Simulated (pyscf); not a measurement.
This saddle point was located with ωB97X-D3(BJ)/def2-SVP in PySCF.

```xyz
11

Si    -0.3470     0.7211    -0.5020
Ge    -0.1860    -1.4054     1.3916
H      0.5001     1.3140     0.5638
H     -0.7891     1.9061    -1.3181
H      0.3060    -0.2131    -1.4436
H      1.2986    -1.5292     0.9545
H     -0.6915    -2.8739     1.4494
H     -0.1006    -0.9589     2.8788
O     -2.1417     0.3041    -0.1848
H     -1.8582    -0.4076     0.5464
H     -2.7451     1.0103     0.1095
```

Surface: singlet, charge 0. Lowest wavenumbers (cm⁻¹): 493i, 69, 211, 229, 293.

**Question.** Name the species on either side of this saddle.

**Answer.** H₃Si–GeH₃ + H₂O ⇌ HO–SiH₃ + GeH₄, a four-centre exchange read from left to right: Ge–Si, H–O broken and O–Si, Ge–H formed. At ωB97M-D3(BJ)/def2-TZVP it lies +35.3 kcal/mol from the left side and +53.1 kcal/mol from the right (each side as separated species at their lowest minima found). This is the saddle that the search found; another between the same sides may lie lower. Elements up to Kr have no core potential and no relativistic terms here.
